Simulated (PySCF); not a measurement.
Gas-phase reaction: 3 HF + 6 CH2 ⇌ CH3CF3 + 2 C2H6

Method: PySCF energies (xtb for GFN2) plus ideal-gas RRHO corrections (1 bar). † marks an energy on the PBE0/def2-TZVP geometry and frequencies; other levels use their own. MP2 and CCSD(T) freeze the core. Open shells (unrestricted): CH2 (multiplicity 3); the rest are closed-shell singlets. GFN2 has no spin-polarisation term. B3LYP is the form with VWN-RPA correlation. MP2 isn't extrapolated to the basis-set limit. CCSD(T) isn't extrapolated to the basis-set limit.

| level | ΔH°(298 K), kJ |
|---|---|
| B3LYP/def2-TZVP† | -2426 |
| BLYP/def2-TZVP† | … |
| CCSD(T)/def2-SVP† | -2421 |
| GFN2-xTB | … |
| MP2/def2-TZVPP† | -2448 |
| PBE/def2-SVP | … |
| PBE0/def2-QZVP† | -2433 |
| ωB97M-V/def2-TZVP† | … |

Task: Some entries are withheld; supply them.

Result: 
- BLYP/def2-TZVP†, ΔH°(298 K), kJ: -2411
- GFN2-xTB, ΔH°(298 K), kJ: -3526
- PBE/def2-SVP, ΔH°(298 K), kJ: -2654
- ωB97M-V/def2-TZVP†, ΔH°(298 K), kJ: -2517
